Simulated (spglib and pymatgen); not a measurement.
Space group Cmmm (No. 65); a = 4.0052 Å, b = 14.9336 Å, c = 3.8402 Å, α = 90.00°, β = 90.00°, γ = 90.00°

```csv
atom,site,symmetry,x,y,z
La,4j,m2m,0.5000,0.1373,0.5000
Cd,2a,mmm,0.0000,0.0000,0.0000
Ni,4i,m2m,0.0000,0.2033,0.0000
```

### Question
Do the factor-group analysis of the Γ-point phonons.

### Answer
Point group mmm, 5 atoms in the primitive cell, 15 modes. Γ = 2Ag + 2B1g + 2B3g + 3B1u + 3B2u + 3B3u. Acoustic: B1u + B2u + B3u. IR active: 2B1u + 2B2u + 2B3u. Raman active: 2Ag + 2B1g + 2B3g. Silent: none. (Labels as in phonopy's character tables, standard setting.)

Structure: Materials Project mp-1207146, relaxed with DFT. Worked out with spglib and pymatgen to 0.01 Å.
